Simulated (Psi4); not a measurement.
Calculation: SAPT0/jun-cc-pVDZ, frozen core (Psi4).

Psi4 input:

```
molecule {
0 1
F 1.81747262 -0.36114941 -1.31123286
Si 1.15692340 -0.10025551 0.10013932
F 1.77703039 1.22194628 0.70274077
F 1.53324662 -1.30322437 1.05299171
Si -1.15688823 0.10034875 -0.10046246
F -1.53434983 1.30713649 -1.04800320
F -1.77642378 -1.21963764 -0.70847333
F -1.81701119 0.35483541 1.31230003
--
0 1
S 3.93587356 -3.48505373 -0.91313746
H 3.44410445 -2.44136288 -1.59972623
H 3.31842971 -3.10854033 0.21802675
units angstrom
symmetry c1
no_reorient
no_com
}
set basis jun-cc-pvdz
set scf_type df
set freeze_core true
energy('sapt0')
```

Part of the output:

```
    SAPT Results
  --------------------------------------------------------------------------------------------------------
    Electrostatics                 -1.65383965 [mEh]      -1.03780005 [kcal/mol]      -4.34215539 [kJ/mol]
      Elst10,r                     -1.65383965 [mEh]      -1.03780005 [kcal/mol]      -4.34215539 [kJ/mol]

    Exchange                        2.31899906 [mEh]       1.45519388 [kcal/mol]       6.08853119 [kJ/mol]
      Exch10                        2.31899906 [mEh]       1.45519388 [kcal/mol]       6.08853119 [kJ/mol]
      Exch10(S^2)                   2.31668004 [mEh]       1.45373867 [kcal/mol]       6.08244261 [kJ/mol]

    Induction                      -0.22049961 [mEh]      -0.13836560 [kcal/mol]      -0.57892165 [kJ/mol]
      Ind20,r                      -0.83275456 [mEh]      -0.52256138 [kcal/mol]      -2.18639680 [kJ/mol]
      Exch-Ind20,r                  0.73713088 [mEh]       0.46255661 [kcal/mol]       1.93533687 [kJ/mol]
      delta HF,r (2)               -0.12487593 [mEh]      -0.07836083 [kcal/mol]      -0.32786172 [kJ/mol]

    Dispersion                     -1.32089136 [mEh]      -0.82887184 [kcal/mol]      -3.46799979 [kJ/mol]
      Disp20                       -1.44873865 [mEh]      -0.90909723 [kcal/mol]      -3.80366280 [kJ/mol]
      Exch-Disp20                   0.12784729 [mEh]       0.08022538 [kcal/mol]       0.33566301 [kJ/mol]
      Disp20 (SS)                  -0.72436933 [mEh]      -0.45454861 [kcal/mol]      -1.90183140 [kJ/mol]
      Disp20 (OS)                  -0.72436933 [mEh]      -0.45454861 [kcal/mol]      -1.90183140 [kJ/mol]
      Exch-Disp20 (SS)              0.06807306 [mEh]       0.04271649 [kcal/mol]       0.17872579 [kJ/mol]
      Exch-Disp20 (OS)              0.05977423 [mEh]       0.03750890 [kcal/mol]       0.15693722 [kJ/mol]

  Total HF                          0.44465980 [mEh]       0.27902824 [kcal/mol]       1.16745414 [kJ/mol]
  Total SAPT0                      -0.87623156 [mEh]      -0.54984361 [kcal/mol]      -2.30054565 [kJ/mol]
```
